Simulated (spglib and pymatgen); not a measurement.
**Ni₁₇S₁₈ structure problem**

Ni17S18: trigonal, a = 10.3015 Å, b = 10.3015 Å, c = 15.4747 Å, α = 90.00°, β = 90.00°, γ = 120.00°.

Give the spacings of the planes (213) and (103) and the angle between them.

d(213) = 2.822 Å, d(103) = 4.466 Å, angle between normals 29.6°; both lie in the zone [3 -3 -1].

Give the spacings of the planes (1 3 -1) and (2 -2 1) and the angle between them.

d(1 3 -1) = 2.443 Å, d(2 -2 1) = 4.286 Å, angle between normals 107.9°; both lie in the zone [1 -3 -8].

Give the spacings of the planes (3 0 -1) and (-1 2 -1) and the angle between them.

d(3 0 -1) = 2.920 Å, d(-1 2 -1) = 4.887 Å, angle between normals 86.6°; both lie in the zone [123].

Coordinates from mp-28105 of the Materials Project (computed, not measured). Analysis: spglib and pymatgen, 0.01 Å.
